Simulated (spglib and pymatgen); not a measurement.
Simulated powder pattern, Cu Kα1, λ = 1.54056 Å (kinematic, ideal powder, no thermal factors, no anomalous dispersion; the 14 strongest lines at most, above 1 %, up to 2θ = 90°):

```json
[
 {"2θ (°)": "18.34", "I/Imax (%)": "100"},
 {"2θ (°)": "20.19", "I/Imax (%)": "20"},
 {"2θ (°)": "21.16", "I/Imax (%)": "37"},
 {"2θ (°)": "23.70", "I/Imax (%)": "25"},
 {"2θ (°)": "27.41", "I/Imax (%)": "15"},
 {"2θ (°)": "35.94", "I/Imax (%)": "23"},
 {"2θ (°)": "36.03", "I/Imax (%)": "11"},
 {"2θ (°)": "43.53", "I/Imax (%)": "78"},
 {"2θ (°)": "43.61", "I/Imax (%)": "38"},
 {"2θ (°)": "57.40", "I/Imax (%)": "9.3"},
 {"2θ (°)": "63.00", "I/Imax (%)": "20"},
 {"2θ (°)": "63.04", "I/Imax (%)": "10"},
 {"2θ (°)": "63.46", "I/Imax (%)": "10.0"},
 {"2θ (°)": "63.64", "I/Imax (%)": "20"}
]
```

### Question
Pick the candidate that matches the pattern.
(A) Li4TiCrO6, C2 (No. 5), a = 5.0568 Å, b = 8.7874 Å, c = 5.1184 Å, α = γ = 90.00°, β = 109.21°
(B) Ti4Cr3(PO4)6, P-1 (No. 2), a = 6.4565 Å, b = 8.1586 Å, c = 9.5514 Å, α = 106.09°, β = 105.80°, γ = 102.71°
(C) LiTi2(PO4)3, R-3c, hexagonal axes (No. 167), a = b = 8.6227 Å, c = 21.0816 Å, α = β = 90.00°, γ = 120.00°
(D) Li2VCrO4, C2/m (No. 12), a = 9.9188 Å, b = 2.9677 Å, c = 5.1439 Å, α = γ = 90.00°, β = 99.33°

### Answer
A, Li4TiCrO6, C2 (No. 5), a = 5.0568 Å, b = 8.7874 Å, c = 5.1184 Å, α = γ = 90.00°, β = 109.21°

Other candidates: LiTi2(PO4)3, DFT-relaxed, Materials Project mp-18640; Ti4Cr3(PO4)6, DFT-relaxed, Materials Project mp-555289; Li2VCrO4, DFT-relaxed, Materials Project mp-755540.

Structure: Materials Project mp-754105, relaxed with DFT. Analysis: spglib and pymatgen, 0.01 Å.
